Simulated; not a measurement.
# (KCl)2(SrS)1 [001] superlattice, started as rocksalt type: phonons and vibrational spectra, part 2 of 3

Aim: the vibrations of (KCl)2(SrS)1 [001] superlattice, started as rocksalt type, their spectra, and whether the structure is stable.

DFT PBEsol, scalar-relativistic, plane waves, PAW.

So far: Set-up; Bringing the structure to rest.

The structure was built from a prototype and need not be the compound's stable phase.

## 2. Bringing the structure to rest (continued)

Valence density in the ac plane of the conventional cell at fractional y = 0.000, with atoms of Cl and K and S and Sr within 0.2 Å of it. It is the smooth field of the valence electrons, not physical close to the nuclei.

Ten even steps from '_' (0.0 e/Å³) to '@' (3.7 e/Å³), each cell a mean:
```
++++--..______________..==++
____________________________
....____________________....
::==--..______________::==--
----::________________..----
____________________________
..________________________..
@@##--..______________..++@@
%%**::________________..==##
____________________________
....______________________..
..::::..______________..::::
::::::..______________..::::
____________________________
....______________________..
@@%%--..______________::++@@
##**::________________..==##
____________________________
..__________________________
----::..______________..----
----::..______________..----
..________________________..
....______________________..
++**==..______________::++**
```
Columns run along a (4.3 Å), rows up along c (18.6 Å), edges of the conventional cell, whose origin can differ from the input's. Atoms in or near the plane, at fractional coordinates: Cl at (0.00, 0.16), Cl at (0.00, 0.84), K at (0.00, 0.67), K at (0.00, 0.33), S at (0.00, 0.50), Sr at (0.00, 0.00).

In this step the volume went from 29.79 to 28.49 Å³/atom.

## 3. Tight relaxation

Phonons need a cell at rest on their own settings, so the relaxation is repeated with tight tolerances on forces and stress, using the mesh and the filling of the phonon run that follows.

File input.yaml:

```yaml
crystal:
  lattice:
    - [3.0323930622, 3.0323930622, 0.0]
    - [-3.0323930622, 3.0323930622, 0.0]
    - [3.0323930622, 0.0, 9.2935076441]
  atoms:
    - { symbol: Cl, position: [0.5043674518, 0.4956325482, -0.0087349035] }
    - { symbol: Cl, position: [0.8289658816, 0.1710341184, 0.3420682368] }
    - { symbol: K, position: [0.0008951056, -0.0008951056, -0.0017902113] }
    - { symbol: K, position: [0.3324382277, 0.6675617723, 0.3351235446] }
    - { symbol: S, position: [0.1666666667, 0.8333333333, 0.6666666667] }
    - { symbol: Sr, position: [0.6666666667, 0.3333333333, 0.6666666667] }
kpoints:
  mp_grid: { grid: [8, 8, 8] }
hamiltonian:
  xc: pbesol
scf:
  occupations: { method: fixed }
output:
  forces: true
  stress: true
  eigenvalues: true
relax:
  adjacent_minimum: "off"
  f_tol: 0.001
  max_steps: 60
  cell: { stress_tol: 0.01 }
```

Command:

```sh
$ dft run input.yaml --threads 8 --pin off --max-ram 14336MiB --backend cpu --events-out ev --progress --plain --runs-dir out
```

Numbers of over 12 decimals in the logs are rounded to 6 here.

Log:

```text
[...]
Crystal: 6 atoms, lattice volume = 170.915 Å³
Basis set: ecut = 420 eV, 3303 PW (Γ), exchange–correlation on 60×60×144 points (8 copies of the dense FFT grid, shifted against one another)
Bands: 30, of which v1, the nominal top of the filled ones, is band 24 counted from 1 (23 counted from 0)
Symmetry: 16 space group operations
[...]
k-points: 59 of 512
[...]
- [3.032268, 3.032268, 0.0]
    - [-3.032268, 3.032268, 0.0]
    - [3.032268, 0, 9.293684]
  atoms:
    - { symbol: Cl, position: [0.504337, 0.495663, -0.00867422] }
    - { symbol: Cl, position: [0.828996, 0.171004, 0.342008] }
    - { symbol: K, position: [0.000902327, -0.000902327, -0.00180465] }
    - { symbol: K, position: [0.332431, 0.667569, 0.335138] }
    - { symbol: S, position: [0.166667, 0.833333, 0.666667] }
    - { symbol: Sr, position: [0.666667, 0.333333, 0.666667] }
[key lines of the parts left out:]
SCF converged after 5 iterations
Free energy (F): -9542.636670 eV
Fermi energy:    4.211824 eV
P = ⅓ Tr σ = -0.0005 GPa (-0.005 kbar)
```

The job ended after 6.5 s (8 threads of Intel Xeon Platinum 8488C (Sapphire Rapids), shared host; peak memory 0.81 GiB).

Little changed from the start: no atom moved by 0.005 Å and no cell edge by 0.1 %.

This step gave:

| Item | Value |
| --- | --- |
| pressure | -5.37e-4 GPa |
| gap on the k-mesh | 3.006 eV |
| volume per atom | 28.48 Å³ |

The largest force component left is 0.45 meV/Å and the pressure is -0.001 GPa, within the tolerances set. The cell now holds 28.48 Å³/atom.

## 4. Zone-centre response

The zone centre is the only wavevector solved here; it holds the modes that light can see, as far as symmetry allows. The response to a homogeneous field gives the Born charges and the dielectric tensor, and its change with displacement the Raman tensors.

File input.yaml:

```yaml
crystal:
  lattice:
    - [3.0322680203, 3.0322680203, 0.0]
    - [-3.0322680203, 3.0322680203, 0.0]
    - [3.0322680203, 0.0, 9.2936840181]
  atoms:
    - { symbol: Cl, position: [0.5043371104, 0.4956628896, -0.0086742209] }
    - { symbol: Cl, position: [0.8289962229, 0.1710037771, 0.3420075542] }
    - { symbol: K, position: [0.0009023273, -0.0009023273, -0.0018046545] }
    - { symbol: K, position: [0.3324310061, 0.6675689939, 0.3351379879] }
    - { symbol: S, position: [0.1666666667, 0.8333333333, 0.6666666667] }
    - { symbol: Sr, position: [0.6666666667, 0.3333333333, 0.6666666667] }
kpoints:
  mp_grid: { grid: [8, 8, 8] }
hamiltonian:
  xc: pbesol
scf:
  occupations: { method: fixed }
output:
  eigenvalues: true
phonons:
  method: dfpt
  dielectric: true
  rigid_motions: translations
  raman: true
```

Log:

```text
Warning: crystal.symmetry: narrowed to the stabiliser of the run's FFT grids — unitary ops 16 → 4. A phonons.method: dfpt run fills in the rows of the dynamical matrix that it does not solve by its symmetry operations, which is exact only for operations that map its FFT grids onto themselves: filled in by any other, the frequencies could depend on the order in which like atoms are typed, or, by more than the grids' own error, on where the crystal sits among the grids' points. Excluded: 12 operations. The run can therefore solve more perturbations, solve them on more k-points, or both, and cost more. [rest of the remark cut]
[...]
Crystal: 6 atoms, lattice volume = 170.904 Å³
Basis set: ecut = 420 eV, 3303 PW (Γ), exchange–correlation on 60×60×144 points (8 copies of the dense FFT grid, shifted against one another)
Bands: 30, of which v1, the nominal top of the filled ones, is band 24 counted from 1 (23 counted from 0)
Symmetry: 16 space group operations
k-points: 260 of 512 (irreducible under 1 space group operation, time reversal used)
[...]
SCF iter   1: F=—  HF=-9542.649224 eV  |F-HF|=—  |Δ(HF+E_count)|=         —  Δρ=3.79e-3  dr2=4.12e-2  ethr=1.77e-3  ⟨swp⟩=5.9  Hψ=32563  notcnv=0  defer=882
[...]
SCF iter   9: F=-9542.636670 eV  HF=-9542.636670 eV  |F-HF|=2.55e-11  |Δ(HF+E_count)|=  5.84e-10  Δρ=1.40e-7  dr2=3.86e-11  ethr=1.00e-12  ⟨swp⟩=18.4  Hψ=66748  notcnv=0
SCF 1 converged in 9 iterations: F = -9542.636670 eV  dr2 = 3.86e-11
[...]
NSCF: frozen V_eff on 3 k-points
DFPT response loops at Γ: preconditioner auto → Resta (q_TF=auto, 2.208 Å⁻¹)  ε∞=4.5 (no band partly filled); β = 1.00, the filter's whole step (`scf.mixing.beta` (0.50) is not read by the response loops at its default; to damp them type it under 1.00, their step now; it binds the ground state too); Broyden in place of MSR1
── the response to a field inside a basis, on 8×8×8 k-points: an SCF that follows is theirs, and a resumed run solves both again ──
Bands: 25, of which v1, the nominal top of the filled ones, is band 24 counted from 1 (23 counted from 0)
k-points: 144 of 512 (irreducible under 4 space group operations)
[...]
Eigensolver: Dense (144 Hₖ)
SCF iter   1: F=—  HF=-9542.617289 eV  |F-HF|=—  |Δ(HF+E_count)|=         —  Δρ=1.15e-4  dr2=4.58e-6  ethr=1.00e-1
[...]
SCF iter   6: F=-9542.617295 eV  HF=-9542.617295 eV  |F-HF|=1.46e-11  |Δ(HF+E_count)|=  1.91e-10  Δρ=6.98e-8  dr2=1.20e-11  ethr=1.00e-12
SCF 1 converged in 6 iterations: F = -9542.617295 eV  dr2 = 1.20e-11
[...]
SCF converged after 9 iterations
Free energy (F): -9542.636670 eV
[...]
Internal energy: -9542.636670 eV  (E = F + TS)
E sigma→0 (E₀):  -9542.636670 eV
Fermi energy:    4.211826 eV
[...]
--- Band table (eV; the first three rows and the last of 260) ---
  k-point 0: bands = [... 20 lower, 1.7386, 3.6788, 4.2118, 4.2118, 7.2595, 7.2829, 8.5937, 9.2910, ... 2 higher]
  k-point 1: bands = [... 20 lower, 1.7365, 3.6514, 4.2110, 4.2110, 7.2529, 7.3645, 8.6301, 9.1584, ... 2 higher]
  k-point 2: bands = [... 20 lower, 1.7308, 3.5890, 4.2091, 4.2091, 7.2377, 7.5847, 8.7300, 8.8868, ... 2 higher]
  k-point 259: bands = [... 20 lower, 1.3897, 3.4336, 3.4564, 3.9127, 7.5168, 7.9850, 9.0444, 10.1962, ... 2 higher]
--- Phonons (Γ-DFPT): 12 representative perturbations + reference, on 260 of 512 k-points (Σ response iterations 36) ---
  ASR residual: 1.585e-4 → 0.000e0 eV/Å²; symmetrization residual: 4.378e-6 eV/Å²
  The last average, over the group as it would stand without the narrowing to the FFT grids, took up to 1.991e-6 eV/Å² of the zone centre's force constants
  ASR residual per site (eV/Å²): 6.68e-5 6.68e-5 3.26e-5 3.26e-5 6.67e-5 1.59e-4
  Γ frequencies (cm⁻¹): 0.00 0.00 0.00 56.19 56.19 63.38 63.38 126.50 132.34 133.58 153.76 155.74 155.74 175.50 175.50 176.66 176.66 196.17
  ε∞ (high-frequency dielectric tensor):
        3.281724     0.000000     0.000000
        0.000000     3.281724     0.000000
        0.000000     0.000000     2.929687
  ε⁰ (static dielectric tensor: ions relaxed, cell fixed):
        7.926637     0.000000     0.000000
        0.000000     7.926637     0.000000
        0.000000     0.000000     7.040411
  ε⁰ − ε∞ (ionic part):
        4.644913     0.000000     0.000000
        0.000000     4.644913     0.000000
        0.000000     0.000000     4.110724
  softest optical mode at Γ: 56.19 cm⁻¹; the repairs (sum rule, projections) moved no ω² at Γ by more than (1.27 cm⁻¹)²
  Born effective charges Z* (e; rows j = field, columns β = displacement):
    site 0:
        -1.08590    0.00000    0.00000
        -0.00000   -1.08590    0.00000
        -0.00000    0.00000   -1.39674
    site 1:
        -1.08590    0.00000   -0.00000
         0.00000   -1.08590    0.00000
         0.00000   -0.00000   -1.39674
    site 2:
         1.09231   -0.00000   -0.00000
        -0.00000    1.09231    0.00000
        -0.00000    0.00000    1.19250
    site 3:
         1.09231   -0.00000    0.00000
        -0.00000    1.09231    0.00000
         0.00000    0.00000    1.19250
    site 4:
        -2.56776    0.00000    0.00000
         0.00000   -2.56776    0.00000
        -0.00000    0.00000   -1.41344
    site 5:
         2.55494   -0.00000    0.00000
        -0.00000    2.55494    0.00000
        -0.00000    0.00000    1.82193
  Z* charge neutrality: 6.506e-3 e pre-enforcement
  solved inside a basis spanned on kpoints, on 8×8×8 k-points: ε∞ is read to err by 1.1e-2, Z* by 1.2e-2 e (field_mesh: kpoints solves on kpoints); Z* is corrected for what the basis lacks
  Raman tensors (in the event stream and the table raman_tensors.tsv): an entry may err by 3.8e-1 Å², one of the second-order susceptibility by 1.9e-19 pm/V (basis, points and sum rule); their sum over the sites missed zero by 2.220e-16 Å² ahead of its enforcement
  optical modes at Γ without the LO–TO term, one row a degenerate level:
      ω (cm⁻¹)  modes    IR ((D/Å)²/amu)  static Raman (Å⁴/amu)  depolarisation
         56.19      2             0.0000                 0.0401           0.750
         63.38      2             0.0125                 0.0000               —
        126.50      1             4.2284                 0.0000               —
        132.34      1             0.0000                 4.6064           0.011
        133.58      1             0.1782                 0.0000               —
        153.76      1             0.0000                 0.5574           0.031
        155.74      2            14.9392                 0.0000               —
        175.50      2             3.8610                 0.0000               —
        176.66      2             0.0000                 0.0198           0.750
        196.17      1             2.1226                 0.0000               —
  optical modes at Γ + LO–TO along q̂ = [1.0000, 0.0000, 0.0000]:
      ω (cm⁻¹)  modes    IR ((D/Å)²/amu)  static Raman (Å⁴/amu)  depolarisation
         56.19      2             0.0000                 0.0401           0.750
         63.38      1             0.0062                 0.0000               —
         63.45      1             0.0009                 0.0000               —
        126.50      1             4.2284                 0.0000               —
        132.34      1             0.0000                 4.6064           0.011
        133.58      1             0.1782                 0.0000               —
        153.76      1             0.0000                 0.5574           0.031
        155.74      1             7.4696                 0.0000               —
        170.99      1             0.0633                 0.0000               —
        175.50      1             1.9305                 0.0000               —
        176.66      2             0.0000                 0.0198           0.750
        196.17      1             2.1226                 0.0000               —
        248.15      1             9.3422                 0.0000               —
  optical modes at Γ + LO–TO along q̂ = [0.0000, 1.0000, 0.0000]:
      ω (cm⁻¹)  modes    IR ((D/Å)²/amu)  static Raman (Å⁴/amu)  depolarisation
         56.19      2             0.0000                 0.0401           0.750
         63.38      1             0.0062                 0.0000               —
         63.45      1             0.0009                 0.0000               —
        126.50      1             4.2284                 0.0000               —
        132.34      1             0.0000                 4.6064           0.011
        133.58      1             0.1782                 0.0000               —
        153.76      1             0.0000                 0.5574           0.031
        155.74      1             7.4696                 0.0000               —
        170.99      1             0.0633                 0.0000               —
        175.50      1             1.9305                 0.0000               —
        176.66      2             0.0000                 0.0198           0.750
        196.17      1             2.1226                 0.0000               —
        248.15      1             9.3422                 0.0000               —
  optical modes at Γ + LO–TO along q̂ = [0.0000, 0.0000, 1.0000]:
      ω (cm⁻¹)  modes    IR ((D/Å)²/amu)  static Raman (Å⁴/amu)  depolarisation
         56.19      2             0.0000                 0.0401           0.750
         63.38      2             0.0125                 0.0000               —
        132.34      1             0.0000                 4.6064           0.011
        133.26      1             0.0022                 0.0000               —
        153.76      1             0.0000                 0.5574           0.031
        155.74      2            14.9392                 0.0000               —
        163.43      1             1.0117                 0.0000               —
        175.50      2             3.8610                 0.0000               —
        176.66      2             0.0000                 0.0198           0.750
        235.95      1             5.5153                 0.0000               —
```

Run time: 7.3 min. Hardware: 8 threads; peak memory 5.8 GiB; 54 min of CPU time.

In the SCF lines HF is the Harris–Foulkes energy and dr2 the Hartree energy of the density residual, in eV; the loop may stop once dr2 is under the threshold and the program's other checks hold. Hψ counts applications of the Hamiltonian.

This step gave:

```
sum-rule residual before enforcement                    : 1.59e-4 eV/Å²
miss of the charge sum rule                             : 0.006506 e
estimated error of the dielectric tensor                : 0.01131
estimated error of the Born charges                     : 0.01233 e
point group                                             : 4/mmm
highest optical mode at the zone centre (no LO-TO term) : 196.2 cm⁻¹
lowest optical zone-centre mode                         : 56.19 cm⁻¹
mean high-frequency dielectric constant                 : 3.164
largest Born charge (third of the trace)                : 2.311 e
mean static dielectric constant                         : 7.631
top of the zone-centre spectrum with the field          : 248.2 cm⁻¹
```

Without the LO-TO term. Patterns of degenerate modes are one choice out of their space. The modes at Γ (shares of kinetic energy by element, %):

| mode | frequency (cm⁻¹) | symmetry | Cl % | K % | S % | Sr % |
| --- | --- | --- | --- | --- | --- | --- |
| 1 | 0.0 | acoustic | 26 | 29 | 12 | 33 |
| 2 | 0.0 | acoustic | 26 | 29 | 12 | 33 |
| 3 | 0.0 | acoustic | 26 | 29 | 12 | 33 |
| 4 | 56.2 | Eg | 47 | 53 | 0 | 0 |
| 5 | 56.2 | Eg | 47 | 53 | 0 | 0 |
| 6 | 63.4 | Eu | 20 | 24 | 12 | 44 |
| 7 | 63.4 | Eu | 20 | 24 | 12 | 44 |
| 8 | 126.5 | A2u | 72 | 9 | 1 | 19 |
| 9 | 132.3 | A1g | 31 | 69 | 0 | 0 |
| 10 | 133.6 | A2u | 1 | 56 | 0 | 44 |
| 11 | 153.8 | A1g | 69 | 31 | 0 | 0 |
| 12 | 155.7 | Eu | 0 | 1 | 75 | 24 |
| 13 | 155.7 | Eu | 0 | 1 | 75 | 24 |
| 14 | 175.5 | Eu | 53 | 45 | 1 | 0 |
| 15 | 175.5 | Eu | 53 | 45 | 1 | 0 |
| 16 | 176.7 | Eg | 53 | 47 | 0 | 0 |
| 17 | 176.7 | Eg | 53 | 47 | 0 | 0 |
| 18 | 196.2 | A2u | 1 | 6 | 87 | 5 |

Displacements in mode 5 (56.2 cm⁻¹), the largest set to 1:
```
Cl1  0.00 -0.99  0.00
Cl2  0.00  0.99  0.00
K3   0.00 -1.00  0.00
K4   0.00  1.00  0.00
S5   0.00  0.00  0.00
Sr6  0.00  0.00  0.00
```

Displacements in mode 7 (63.4 cm⁻¹), the largest set to 1:
```
Cl1  0.00 -0.75  0.00
Cl2  0.00 -0.75  0.00
K3   0.00 -0.79  0.00
K4   0.00 -0.79  0.00
S5   0.00  0.87  0.00
Sr6  0.00  1.00  0.00
```

[end of part 2 of 3]

[Logs are printed without paths, hosts, clocks, repeated set-up lines and the standing remarks that a program may print on its own settings, such as how far it seeks lower states.]

[Hosts, paths, dates, database ids (printed as entryN), source tags and the programs' standing remarks are cut or masked in the printed files.]
